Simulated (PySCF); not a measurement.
Gas-phase reaction: 2 SiF3OH + 4 H2O + Si = 3 SiF2(OH)2 + 2 H2

Method: PySCF energies (xtb for GFN2) plus ideal-gas RRHO corrections (1 bar). † marks an energy on the PBE0/def2-TZVP geometry and frequencies; other levels use their own. 6-31G* has spherical d functions here. Open shells (unrestricted): Si (multiplicity 3, electronic degeneracy 9); the rest are closed-shell singlets. GFN2 has no spin-polarisation term. Spin-orbit splitting is ignored; it lowers the true energy and changes the entropy of Si. B3LYP is the form with VWN-RPA correlation. No R ln 2 is added for the mirror-image form of SiF2(OH)2. SiF3OH, SiF2(OH)2: computed as isolated molecules; such fragments, hydroxides, amides, oligomers or adducts are transient or little studied in the gas. The harmonic model lacks anharmonicity and excited electronic states, which grow with temperature; levels with a mode under 35 cm⁻¹ are left out. Internal rotation in SiF3OH, SiF2(OH)2 is treated as a harmonic vibration of one conformer, which makes the entropy rough.

```csv
level,"ΔE electronic, kJ","ΔH°(298 K), kJ","ΔS°(298 K), J/K","ΔG°(2500 K), kJ"
B3LYP/6-31G*,-832,-858,-324,-171
GFN2-xTB,-914,-942,-309,-292
HF/6-31G*,-723,-756,-315,-92
PBE/def2-SVP,-792,-819,-316,-155
PBE/def2-TZVP†,-787,-815,-320,-139
PBE0/def2-SVP†,-779,-807,-320,-131
```
ΔH° is lowest at GFN2-xTB and highest at HF/6-31G*. No reference value is set beside these.
